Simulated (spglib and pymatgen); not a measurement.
Space group Cmmm (No. 65); a = 7.2384 Å, b = 9.8311 Å, c = 3.5895 Å, α = β = γ = 90.00°

```tsv
atom	site	symmetry	x	y	z
Li	4f	..2/m	0.2500	0.2500	0.5000
Co	2a	mmm	0.0000	0.0000	0.0000
Cl	4h	2mm	0.2713	0.5000	0.5000
Cl	4i	m2m	0.0000	0.2335	0.0000
```

All Li atoms are moved by 0.15 Å along [111], the rest is kept.

Q: Which space group has the crystal after this change?

A: Triclinic, point group 1 (order 1, from 8), Pearson symbol aP7. (No energy is implied.) Sites in one of the equivalent settings:

Space group P1 (No. 1); a = 3.589 Å, b = c = 6.104 Å, α = 107.27°, β = γ = 90.00°

| atom | site | symmetry | x | y | z |
|---|---|---|---|---|---|
| Li | 1a | 1 | 0.4882 | 0.9764 | 0.5000 |
| Li | 1a | 1 | 0.4882 | 0.4764 | 0.0000 |
| Co | 1a | 1 | 0.0000 | 0.0000 | 0.0000 |
| Cl | 1a | 1 | 0.5000 | 0.2287 | 0.2287 |
| Cl | 1a | 1 | 0.5000 | 0.7713 | 0.7713 |
| Cl | 1a | 1 | 0.0000 | 0.7665 | 0.2335 |
| Cl | 1a | 1 | 0.0000 | 0.2335 | 0.7665 |

The structure is the DFT-relaxed one (GGA, GGA+U or r2SCAN) of Materials Project entry mp-22980. (spglib and pymatgen; tolerance 0.01 Å.)
